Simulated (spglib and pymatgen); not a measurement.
La$_{3}$TaO$_{7}$ structure problem

```
La3TaO7
1.0
    5.59176    -3.78918     0.00000
    5.59176     3.78918     0.00000
    0.00000     0.00000     7.77825
La Ta O
6 2 14
Direct
  0.00000   0.00000   0.00000
  0.00000   0.00000   0.50000
  0.06944   0.47578   0.75000
  0.93056   0.52422   0.25000
  0.47578   0.06944   0.25000
  0.52422   0.93056   0.75000
  0.50000   0.50000   0.00000
  0.50000   0.50000   0.50000
  0.89375   0.84601   0.75000
  0.10625   0.15399   0.25000
  0.84601   0.89375   0.25000
  0.15399   0.10625   0.75000
  0.81013   0.43877   0.96745
  0.18987   0.56123   0.03255
  0.18987   0.56123   0.46745
  0.81013   0.43877   0.53255
  0.43877   0.81013   0.03255
  0.56123   0.18987   0.96745
  0.56123   0.18987   0.53255
  0.43877   0.81013   0.46745
  0.56245   0.43755   0.25000
  0.43755   0.56245   0.75000
```

Problem. Compute the reciprocal basis b1, b2, b3 (a_i·b_j = 2π δ_ij).

Solution. rows in 1/Å:
```
 0.5618  -0.8291   0.0000
 0.5618   0.8291   0.0000
 0.0000   0.0000   0.8078
```

Zone volume 0.7525 Å⁻³.

Problem. Reduce the Γ-centred 6×6×5 Monkhorst–Pack mesh by symmetry and time reversal: how many points are left?

Solution. 39 of 180.

Coordinates from mp-31415 of the Materials Project (computed, not measured). By spglib and pymatgen, symprec 0.01 Å.
